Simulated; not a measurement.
## Converging the k-point mesh: a (111) slab of Cu (cut from a parent of space group no. 225; 5 atoms in the cell)

```
CELL_PARAMETERS angstrom
      2.56031     0.00000     0.00000
      1.28016     2.21730     0.00000
      0.00000     0.00000    22.36192
ATOMIC_POSITIONS crystal
  Cu 0.00000 0.00000 0.31303
  Cu 0.33333 0.33333 0.40652
  Cu 0.66667 0.66667 0.50000
  Cu 0.00000 0.00000 0.59349
  Cu 0.33333 0.33333 0.68697
```

Level of theory: PBE (plane waves, PAW).

Base settings: basis.ecutwfc = 30.9 Ry; kpoints.mp_grid.grid = 13 13 1; hamiltonian.xc = pbe; hamiltonian.pseudopotentials = {kind: paw} (the program's default PAW files); scf.occupations.method = gaussian; scf.occupations.width = 0.0073 Ry.

Only quantities that move along the ladder and can be compared are tabulated.

The count of work is k-points × plane waves × bands × iterations; it is no time. 

The starting cell has typed, rounded lattice constants, without a prior relaxation at this level. The slab is cut from that crystal, and its faces are unrelaxed. Its lattice was rescaled by up to half a per cent. Spin polarisation is off.

```tsv
kpoints.mp_grid.grid	free energy less the last step's (meV/atom)	largest difference of a force vector from the last step's (eV/Å)	count of work / last
3 3 1	-196.65	0.340	0.028
4 4 1	89.15	0.239	0.031
5 5 1	-47.00	0.124	0.039
6 6 1	41.88	0.121	0.050
7 7 1	-5.65	0.040	0.057
8 8 1	5.61	0.080	0.064
9 9 1	1.83	0.027	0.086
11 11 1	1.56	0.043	0.11
12 12 1	4.66	0.043	0.12
13 13 1	-3.09	0.012	0.14
15 15 1	-2.72	0.012	0.19
17 17 1	-2.71	0.031	0.26
20 20 1	0.84	0.020	0.28
23 23 1	1.37	0.034	0.36
28 28 1	-1.24	0.004	0.51
32 32 1	-0.19	0.010	0.80
38 38 1	0.00	0.000	1.0
```

Coarsest kpoints.mp_grid.grid that holds the free energy within 2 meV/atom of the last step, with all finer ones: 20 20 1, at 0.28 of the last step's count of work; the step before is off by 2.7 meV/atom.

Coarsest kpoints.mp_grid.grid that holds the forces within 0.005 eV/Å: not settled: the last two steps still differ by 0.010 eV/Å, over half the tolerance, so the ladder does not show it.

Two neighbours can agree and both be off: 13 13 1 and 15 15 1 differ by 0.37 meV/atom in the free energy, yet lie about 2.7 meV/atom from the last step.

Keys are those of the program.
